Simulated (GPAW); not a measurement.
A self-consistent single point of RuPt (P1, 2 atoms in the cell) with GPAW

Level of theory: PBEsol, GPAW PAW datasets PBEsol (made by gpaw-setup) (plane waves; GPAW).

This input was run:

```python
from ase import Atoms
from ase.units import GPa
from gpaw import GPAW

atoms = Atoms(['Ru', 'Pt'],
              cell=[[2.746330, 0.000000, 0.000000],
                    [0.000000, 2.746330, 0.000000],
                    [0.000000, 0.000000, 3.914870]],
              scaled_positions=[[-0.020939, 0.002285, 0.002043],
                                [0.520939, 0.497715, 0.497957]],
              pbc=True)

calc = GPAW(mode={'name': 'pw', 'ecut': 550},
            xc='PBEsol',
            kpts={'size': (9, 9, 6), 'gamma': True},
            occupations={'name': 'fermi-dirac', 'width': 0.1},
            nbands=-6,
            convergence={'density': 1e-05, 'energy': 1e-05},
            symmetry={'symmorphic': False, 'tolerance': 0.0005},
            maxiter=150,
            txt='-')

atoms.calc = calc

energy = atoms.get_potential_energy()
print('Energy (eV):', round(energy, 6))
forces = atoms.get_forces()
print('Forces (eV/Ang):')
print(forces.round(5))
stress = atoms.get_stress()
print('Stress (GPa, Voigt):', (stress / GPa).round(4))
```

Log, with long lists cut:

```
Input parameters:
  convergence: {density: 1e-05,
                energy: 1e-05}
  kpts: {gamma: True,
         size: (9, 9, 6)}
  maxiter: 150
  mode: {ecut: 550,
         name: pw}
  nbands: -6
  occupations: {name: fermi-dirac,
                width: 0.1}
  symmetry: {symmorphic: False,
             tolerance: 0.0005}
  xc: PBEsol

species:
  Ru:
    name: Ruthenium
    Z: 44.0
    valence: 16
    core: 28
    charge: 0.0
    file: Ru.PBEsol.gz

    # Using partial waves for Ru as LCAO basis

  Pt:
    name: Platinum
    Z: 78.0
    valence: 16
    core: 62
    charge: 0.0
    file: Pt.PBEsol.gz

    # Using partial waves for Pt as LCAO basis

Reference energy: -623417.629747  # eV

Spin-paired calculation

Convergence criteria:
 Maximum [total energy] change in last 3 cyles: 1e-05 eV / valence electron
 Maximum integral of absolute [dens]ity change: 1e-05 electrons / valence electron
 Maximum integral of absolute [eigenst]ate change: 4e-08 eV^2 / valence electron
 Maximum number of scf [iter]ations: 150

Symmetries present (total): 1
Symmetries with fractional translations: 0
486 k-points: 9 x 9 x 6 Monkhorst-Pack grid + [0.000000,0.000000,1/12]
244 k-points in the irreducible part of the Brillouin zone
       k-points in crystal coordinates                weights
   0:     0.00000000    0.00000000    0.00000000          1/486
   1:     0.00000000    0.00000000    0.16666667          2/486
   2:     0.00000000    0.00000000    0.33333333          2/486
   [... 7 lines left out ...]
          ...
 243:     0.44444444    0.44444444    0.50000000          2/486

Wave functions: Plane wave expansion
  Cutoff energy: 550.000 eV
  Number of coefficients (min, max): 850, 880
  Pulay-stress correction: 0.000000 eV/Ang^3 (de/decut=0.000000)

Occupation numbers: Fermi-Dirac:
  width: 0.1000  # eV

Eigensolver

Densities:
  Coarse grid: 15*15*24 grid
  Fine grid: 30*30*48 grid
  Total Charge: 0.000000

Density mixing:
  Method: separate
  Backend: pulay
  Linear mixing parameter: 0.05
  old densities: 5
  Damping of long wavelength oscillations: 50

Hamiltonian:
  XC and Coulomb potentials evaluated on a 30*30*48 grid
  External potential:
    NoExternalPotential

XC parameters: PBEsol with 2 nearest neighbor stencil

Number of atoms: 2
Number of atomic orbitals: 25
Number of bands in calculation: 22
Number of valence electrons: 32
Bands to converge: occupied

Density initialized from atomic densities
  22 bands from LCAO basis set

Atomic positions and initial magnetic moments

Positions:
   0 Ru    -0.057505    0.006275    0.007998    ( 0.0000,  0.0000,  0.0000)
   1 Pt     1.430670    1.366890    1.949437    ( 0.0000,  0.0000,  0.0000)

Unit cell:
           periodic     x           y           z      points  spacing
  1. axis:    yes    2.746330    0.000000    0.000000    15     0.1831
  2. axis:    yes    0.000000    2.746330    0.000000    15     0.1831
  3. axis:    yes    0.000000    0.000000    3.914870    24     0.1631

  Lengths:   2.746330   2.746330   3.914870
  Angles:   90.000000  90.000000  90.000000

Effective grid spacing dv^(1/3) = 0.1762

     iter     time        total  log10-change:
                         energy   eigst   dens
iter:   1 --:--:--   -18.920680
iter:   2 --:--:--   -18.615230   -1.45  -1.34
iter:   3 --:--:--   -17.692565   -1.45  -1.37
iter:   4 --:--:--   -17.583476   -2.43  -1.64
iter:   5 --:--:--   -17.469623   -1.81  -1.75
iter:   6 --:--:--   -17.438470   -2.53  -2.18
iter:   7 --:--:--   -17.431282   -3.48  -2.41
iter:   8 --:--:--   -17.431195   -4.97  -3.12
iter:   9 --:--:--   -17.431031c  -4.38  -3.14
iter:  10 --:--:--   -17.431079c  -5.86  -3.19
iter:  11 --:--:--   -17.431083c  -4.83  -3.15
iter:  12 --:--:--   -17.431115c  -5.78  -3.56
iter:  13 --:--:--   -17.431149c  -6.16  -3.62
iter:  14 --:--:--   -17.431154c  -6.30  -3.63
iter:  15 --:--:--   -17.431157c  -6.08  -3.72
iter:  16 --:--:--   -17.431137c  -5.97  -3.89
iter:  17 --:--:--   -17.431136c  -6.21  -4.22
iter:  18 --:--:--   -17.431145c  -7.25  -4.34
iter:  19 --:--:--   -17.431146c  -8.23c -4.48
iter:  20 --:--:--   -17.431145c  -7.68c -4.53
iter:  21 --:--:--   -17.431145c  -8.40c -4.65
iter:  22 --:--:--   -17.431145c  -8.01c -4.76
iter:  23 --:--:--   -17.431145c  -8.98c -5.00
iter:  24 --:--:--   -17.431144c  -9.31c -5.05c

Converged after 24 iterations.

Dipole moment: (1.129991, -0.124435, -0.198318) |e|*Ang

Energy contributions relative to reference atoms: (reference = -623417.629747)

Kinetic:        -19.871121
Potential:      +13.067836
External:        +0.000000
XC:              -9.823423
Entropy (-ST):   -0.101641
Local:           -0.753616
SIC:             +0.000000
--------------------------
Free energy:    -17.481965
Extrapolated:   -17.431144

Showing only first 2 kpts
 Kpt  Band  Eigenvalues  Occupancy
  0    14     11.15266    1.99997
  0    15     13.14250    0.00030
  0    16     13.32144    0.00005
  0    17     13.44088    0.00001

  1    14     10.85758    2.00000
  1    15     12.94054    0.00223
  1    16     12.98311    0.00146
  1    17     13.08364    0.00053

Fermi level: 12.26079

No gap
No difference between direct/indirect transitions
Energy (eV): -17.431144

Forces in eV/Ang:
  0 Ru    0.60235   -0.06614   -0.13385
  1 Pt   -0.60244    0.06618    0.13392

Stress tensor:
     0.071455     0.001174     0.002546
     0.001174     0.070052    -0.000288
     0.002546    -0.000288     0.069313
Stress (GPa, Voigt): [11.4483 11.2235 11.1052 -0.0462  0.4079  0.188 ]
```

The run converged in 24 iterations. GPAW prints stress with tension positive.

The starting cell comes from a database of computed structures (which also holds hypothetical and non-ambient phases and stackings), without a prior relaxation at this level. Its atoms were displaced at random from the sites of space group no. 123. Spin-orbit coupling is off. Spin polarisation is off. With a pressure of about -11 GPa the cell is away from its equilibrium volume at this level.

Cost on one core of a shared machine: roughly 80 s.
